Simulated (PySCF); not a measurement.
disilene cation (H4Si2), SMILES [SiH2]=[SiH2] (connectivity only; charge and spin as stated), charge +1, multiplicity 2. Atoms are numbered in the order given.

```xyz
6

Si     0.0000     0.0000    -1.1197
Si     0.0000     0.0000     1.1197
H      0.0000    -1.2711    -1.8570
H      0.0000     1.2711    -1.8570
H      0.0000     1.2711     1.8570
H      0.0000    -1.2711     1.8570
```
Charge +1, spin multiplicity 2.

The structure is a stationary point at TPSSh-D3(BJ)/def2-TZVP. The multiplicity is an assumed one; other spin states were not compared.

Two levels are set side by side: PBE/pcH-1 (PySCF) and B3LYP/pcH-1 (PySCF). Contact hyperfine couplings, same geometry. Differences are taken from unrounded values.

```tsv
quantity	B3LYP
A(iso) of 29Si, atom Si1 (MHz)	-59.0
A(iso) of 29Si, atom Si2 (MHz)	-59.0
A(iso) of 1H, atom H3 (MHz)	-29.4
A(iso) of 1H, atom H4 (MHz)	-29.4
A(iso) of 1H, atom H5 (MHz)	-29.4
A(iso) of 1H, atom H6 (MHz)	-29.4
```

### Question
What does PBE give, and how far is it from B3LYP? (The exact figures need the calculation; the answer reports its results.)

### Answer

| quantity | PBE | PBE minus B3LYP |
|---|---|---|
| A(iso) of 29Si, atom Si1 (MHz) | -53.4 | 5.6 |
| A(iso) of 29Si, atom Si2 (MHz) | -53.4 | 5.6 |
| A(iso) of 1H, atom H3 (MHz) | -34.5 | -5.1 |
| A(iso) of 1H, atom H4 (MHz) | -34.5 | -5.1 |
| A(iso) of 1H, atom H5 (MHz) | -34.5 | -5.1 |
| A(iso) of 1H, atom H6 (MHz) | -34.5 | -5.1 |

Rough cost on one machine, each run with all the roots and properties that it gave: B3LYP against PBE within a factor of 2.
